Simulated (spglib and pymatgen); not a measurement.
```cif
data_H4F4Hg4O4
_chemical_formula_sum 'Hg4 H4 O4 F4'
_space_group_name_H-M_alt 'P212121'
_space_group_IT_number 19
_space_group_name_Hall 'P 2ac 2ab'
_cell_length_a 5.01320
_cell_length_b 6.21756
_cell_length_c 7.02210
_cell_angle_alpha 90.000
_cell_angle_beta 90.000
_cell_angle_gamma 90.000
loop_
_space_group_symop_operation_xyz
  'x, y, z'
  '-x+1/2, -y, z+1/2'
  'x+1/2, -y+1/2, -z'
  '-x, y+1/2, -z+1/2'
loop_
_atom_site_label
_atom_site_type_symbol
_atom_site_symmetry_multiplicity
_atom_site_Wyckoff_symbol
_atom_site_fract_x
_atom_site_fract_y
_atom_site_fract_z
_atom_site_occupancy
Hg1 Hg 4 a 0.25103 0.50020 0.12422 1
H1 H 4 a 0.35711 0.00422 0.12432 1
O1 O 4 a 0.53280 0.09075 0.12503 1
F1 F 4 a 0.09786 0.89167 0.12482 1
```

Question: Do the factor-group analysis of the Γ-point phonons.

Answer: Point group 222, 16 atoms in the primitive cell, 48 modes. Γ = 12A + 12B1 + 12B2 + 12B3. Acoustic: B1 + B2 + B3. IR active: 11B1 + 11B2 + 11B3. Raman active: 12A + 11B1 + 11B2 + 11B3. Silent: none. (Labels as in phonopy's character tables, standard setting.)

Structure: Materials Project mp-23844, relaxed with DFT. Analysis: spglib and pymatgen, 0.01 Å.
